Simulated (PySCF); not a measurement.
AlCl₂, SMILES [Cl][Al+][Cl], charge +1. Geometry optimised at TPSSh-D3(BJ)/def2-TZVP. The multiplicity is an assumed one; other spin states were not compared. The isomer is the one that the SMILES or the coordinates give; other isomers of the formula were not compared.

Computed equilibrium geometry at TPSSh-D3(BJ)/def2-TZVP (PySCF confirms it by a frequency run) as bond lengths and angles, and its point group:
point group D∞h.
Atoms: Al1 Cl2 Cl3. Bond lengths (Å): Al1–Cl2 2.002, Al1–Cl3 2.002. Angles (°): Cl2–Al1–Cl3 180.0.
Charge +1, spin multiplicity 1.
